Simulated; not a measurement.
# A series of runs on a (001) slab of Ru (cut from a parent of space group no. 194; 4 atoms in the cell)

```yaml
crystal:
  lattice:
    - [2.70783, 0.00000, 0.00000]
    - [-1.35391, 2.34505, 0.00000]
    - [0.00000, 0.00000, 20.40220]
  atoms:
    - { symbol: Ru, position: [0.31070, 0.64228, 0.44601] }
    - { symbol: Ru, position: [0.66200, 0.31381, 0.33900] }
    - { symbol: Ru, position: [0.37970, 0.67762, 0.65922] }
    - { symbol: Ru, position: [0.64761, 0.36629, 0.55576] }
```

Base run A: the program with PBE, PAW files, self-consistent single point.

Its settings: basis.ecutwfc = 30.9 Ry; kpoints.mp_grid.grid = 9 9 1; hamiltonian.xc = pbe; hamiltonian.pseudopotentials = {kind: paw} (an earlier, softer set of the program's PAW files); scf.occupations.method = cold; scf.occupations.width = 0.01 Ry.

The starting cell comes from a database of computed structures (which also holds hypothetical and non-ambient phases and stackings), without a prior relaxation at this level. The slab is cut from that crystal, and its faces are unrelaxed. Its atoms were displaced at random. Spin polarisation is off. In the base run, forces exceed 1 eV/Å.

Runs:
- B: basis.ecutwfc: 30.9 Ry → default (660 eV); hamiltonian.pseudopotentials: {kind: paw} (an earlier, softer set of the program's PAW files) → {kind: paw, source: dft}
- C: basis.ecutwfc: 30.9 Ry → default (840 eV); hamiltonian.pseudopotentials: {kind: paw} (an earlier, softer set of the program's PAW files) → {kind: paw, level: accurate}
- D: basis.ecutwfc: 30.9 Ry → default (1142.88 eV); hamiltonian.pseudopotentials: {kind: paw} (an earlier, softer set of the program's PAW files) → {kind: nc, source: dft}

```
run  largest force (eV/Å)
---  --------------------
A                   1.220
B                   1.219
C                   1.219
D                   1.222
```

Run C against A: The largest force moves little (1.220 to 1.219 eV/Å).

Run D against A: The largest force moves little (1.220 to 1.222 eV/Å).

Keys are those of the program.
